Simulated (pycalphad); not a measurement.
All values are pycalphad results on the COST 507 light-alloy database (1999) (1 atm), not direct measurements. These are 1990s assessments: newer ones move some temperatures and phases. Diffusion is slow at the low end, where real alloys seldom reach equilibrium.

Q: How does the equilibrium phase assembly of Al-8.4Li (at.%) change on cooling from 827 °C to 107 °C?

A: 
```csv
T (°C),phases above,phases below
655.2,liquid,fcc + liquid
646.5,fcc + liquid,fcc
418.5,fcc,ALLI + fcc
```
Changes were sought between steps of 40 K, so a narrower field can be missed.

Database names, with the compositions (at.%) that they take in these runs: ALLI: Al 52 Li 47.
